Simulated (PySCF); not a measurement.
Gas-phase reaction: SiCl2F2 + 2 SiH2F2 → 2 SiH2F + SiF4 + 2 Cl

Computed with PySCF and rigid-rotor harmonic-oscillator thermochemistry at 1 bar. † marks an energy on the PBE0/def2-TZVP geometry and frequencies; other levels use their own. Open shells (unrestricted): SiH2F (multiplicity 2), Cl (multiplicity 2); the rest are closed-shell singlets. Spin-orbit splitting is ignored; it lowers the true energy and changes the entropy of Cl. B3LYP is the form with VWN-RPA correlation. SiH2F: computed as isolated molecules; such fragments, hydroxides, amides, oligomers or adducts are transient or little studied in the gas.

```tsv
level	ΔH°(298 K), kJ
B3LYP/def2-TZVP†	[?]
BLYP/def2-TZVP†	881
PBE/def2-SVP	924
PBE/def2-TZVP†	[?]
r2SCAN/def2-TZVP†	931
```

### Question
Some entries are withheld; supply them.

### Answer

- B3LYP/def2-TZVP†, ΔH°(298 K), kJ: 897
- PBE/def2-TZVP†, ΔH°(298 K), kJ: 928
